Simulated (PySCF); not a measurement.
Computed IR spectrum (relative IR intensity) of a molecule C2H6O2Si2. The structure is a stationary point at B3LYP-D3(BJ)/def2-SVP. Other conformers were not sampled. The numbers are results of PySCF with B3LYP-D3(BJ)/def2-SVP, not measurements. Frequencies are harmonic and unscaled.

Lines under 2 % of the strongest are left out, and lines within 2 cm⁻¹ are merged.

| ν (cm⁻¹) | relative intensity |
|---|---|
| 94 | 4.5 |
| 252 | 5.1 |
| 418 | 12 |
| 581 | 2.7 |
| 691 | 4.4 |
| 712 | 9.6 |
| 718 | 28 |
| 764 | 34 |
| 776 | 5.3 |
| 862 | 34 |
| 885 | 68 |
| 893 | 6.6 |
| 948 | 66 |
| 963 | 34 |
| 1074 | 71 |
| 1196 | 79 |
| 1341 | 46 |
| 1393 | 9.0 |
| 1732 | 58 |
| 2203 | 4.1 |
| 2205 | 91 |
| 2246 | 100 |
| 3210 | 12 |

Problem. Identify the compound among the candidates.
A) C1=CO[SiH2][SiH2]O1
B) C[Si@@H]1[SiH2]OC1=O
C) C[Si@H]1O[SiH2]C1=O
D) O=C1[SiH2]CO[SiH2]1

Solution. A, C1=CO[SiH2][SiH2]O1
